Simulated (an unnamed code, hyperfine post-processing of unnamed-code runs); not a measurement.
# Reading the 7Li spectrum of Li3VSiO5

Calculated values: DFT, PBEsol+U, plane-wave PAW, default files (PAW set soft_2), collinear spin, scalar-relativistic (unnamed code), contact and point-dipole shifts scaled to 298 K with Θ = 0 K (a pure Curie law); spin-only moments, above the ordering temperature.

```cif
data_structure
_symmetry_space_group_name_H-M 'P 1'
_symmetry_Int_Tables_number 1
_cell_length_a 5.1124
_cell_length_b 5.8150
_cell_length_c 6.2691
_cell_angle_alpha 76.022
_cell_angle_beta 76.076
_cell_angle_gamma 73.667
_cell_volume 170.54
loop_
_atom_site_label
_atom_site_type_symbol
_atom_site_fract_x
_atom_site_fract_y
_atom_site_fract_z
_atom_site_occupancy
V1 V 0.09730 0.65769 0.78228 1
V2 V 0.90270 0.34231 0.21772 1
Si3 Si 0.10125 0.15022 0.78778 1
Si4 Si 0.89875 0.84978 0.21222 1
O5 O 0.34638 0.87958 0.71825 1
O6 O 0.35114 0.32538 0.71825 1
O7 O 0.84144 0.96143 0.90490 1
O8 O 0.99757 0.24467 0.52344 1
O9 O 0.84795 0.41833 0.89297 1
O10 O 0.15205 0.58167 0.10703 1
O11 O 0.00243 0.75533 0.47656 1
O12 O 0.15856 0.03857 0.09510 1
O13 O 0.64886 0.67462 0.28175 1
O14 O 0.65362 0.12042 0.28175 1
Li15 Li 0.47892 0.76086 0.01230 1
Li16 Li 0.70218 0.54929 0.59676 1
Li17 Li 0.67693 0.05228 0.60823 1
Li18 Li 0.32307 0.94772 0.39177 1
Li19 Li 0.29782 0.45071 0.40324 1
Li20 Li 0.52108 0.23914 0.98770 1
```

7Li MAS at 4.7 T (77.8 MHz), 40 kHz, 298 K; contact and dipolar shift alone, no orbital or quadrupolar part; lines under 1.5 % of the strongest are left out. NMR lines, with heights relative to the strongest:

```csv
position (ppm),intensity
-933.6,2.3
-584.4,6.0
-579.0,6.8
-419.3,8.1
-70.1,100
-64.7,100
95.0,91
444.2,5.9
449.6,5.3
609.3,11
```

Q: Find the isotropic shifts among the lines and assign them to the Li sites.

Sidebands are spaced by 514 ppm (the spinning rate over the resonance of 77.8 MHz). An isotropic line need not be the tallest: it is the area-weighted centre of its own family of sidebands, and the one that stays put when the rate is changed. Isotropic shifts: -65 ppm for atom 15 and the 1 atom equivalent to it (5 V through links of 84 to 90° (4), 95° (2) and 165 to 167° (2)), reduced anisotropy 475 ppm; 95 ppm for atom 16 and the 1 atom equivalent to it (4 V through links of 83 to 88° (6) and 166° (1)), reduced anisotropy -620 ppm; -70 ppm for atom 17 and the 1 atom equivalent to it (4 V through links of 86 to 90° (4) and 165 to 166° (2)), reduced anisotropy 418 ppm. The families' total areas stand as 1:1:1; where areas are equal the match rests on the calculation.

Measured cost of this study's runs, whether or not they are used above (unnamed code, Li3VSiO5, 20 atoms, cutoff 420 eV), all on 4 threads of Intel Xeon 6975P-C (Granite Rapids), shared host:

| run | level | k-mesh | runs | wall time |
| --- | --- | --- | --- | --- |
| relaxation of atoms and fields at the nuclei | PBEsol+U, spin-polarised | 4×4×3 | 1 | 83 s |
| SCF and fields at the nuclei | PBEsol+U, spin-polarised | 4×4×4 | 3 | 31 to 48 s each |
| SCF and fields at the nuclei | LDA+U, spin-polarised | 4×4×4 | 1 | 25 s |
| SCF and fields at the nuclei (altered settings) | LDA+U, spin-polarised | 4×4×4 | 1 | 38 s |

[Logs are printed without paths, hosts, clocks, repeated set-up lines and the standing remarks that a program may print on its own settings, such as how far it seeks lower states.]

[Hosts, paths, dates, database ids (printed as entryN), source tags and the programs' standing remarks are cut or masked in the printed files.]
